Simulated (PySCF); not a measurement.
Gas-phase reaction: BHCl2 + H2 ⇌ BH2Cl + HCl

Energies from PySCF, thermal terms from the rigid-rotor harmonic-oscillator model, ideal gas at 1 bar. † marks an energy on the PBE0/def2-TZVP geometry and frequencies. CCSD(T) freezes the core. All species are closed-shell singlets. BH2Cl: computed as isolated molecules; such fragments, hydroxides, amides, oligomers or adducts are transient or little studied in the gas. CCSD(T) isn't extrapolated to the basis-set limit.

CCSD(T)/def2-SVP† gives ΔH°(298 K) = 83 kJ.

### Question
What do r2SCAN/def2-TZVP†, PBE0/def2-SVP†, ωB97X-V/def2-TZVP† give?

### Answer
r2SCAN/def2-TZVP†: 89 kJ; PBE0/def2-SVP†: 87 kJ; ωB97X-V/def2-TZVP†: 78 kJ. For scale, ΔH°(298 K) is 83 kJ at this level, 81 kJ at ωB97M-V/def2-TZVP†, and runs from 24 to 95 kJ over the 20 levels computed.
